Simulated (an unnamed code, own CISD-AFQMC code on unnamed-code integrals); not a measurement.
C2H4NSi, SMILES `C#C[N+][SiH3]` (lower triplet) (charge 1, multiplicity 3). This triplet lies 0.95 eV below the relaxed singlet at the level B3LYP/cc-pVTZ // B3LYP-D3(BJ)/def2-TZVP (unnamed code).

Cartesian coordinates (Å):
```xyz
8

C      1.9771     1.5509     0.5708
C      0.9974     0.7833     0.2383
N      0.0964     0.0751    -0.0699
Si    -1.2838    -1.0085    -0.5347
H      2.7885     2.1932     0.8510
H     -0.7729    -1.6748    -1.7397
H     -1.4259    -1.8663     0.6490
H     -2.3768    -0.0528    -0.7569
```
Charge +1, spin multiplicity 3.

Frozen-core correlation energies in cc-pVDZ at a geometry from B3LYP-D3(BJ)/def2-TZVP, on an HF energy of -421.12422 Ha (<S^2> = 2.26). Wave-function levels are from the unnamed code, the walk from an own CISD-AFQMC code on the unnamed code integrals (time step 0.005/Ha, trial state from CCSD amplitudes, largest double 0.05).

```json
[
 {"level": "MP2", "correlation energy (mHa)": "-423.8"},
 {"level": "CCSD", "correlation energy (mHa)": "-484.7"},
 {"level": "CCSD(T)", "correlation energy (mHa)": "-501.9"}
]
```

Task: What correlation energy does phaseless AFQMC give, and where does it lie among these levels?

Result: -504.7 ± 0.4 mHa (one standard error). AFQMC minus each level: MP2 -80.9 mHa, CCSD -20.1 mHa, CCSD(T) -2.8 mHa. The trial state is poor here (a large double or spin contamination), so the constraint can bias the walk beyond its error bar.
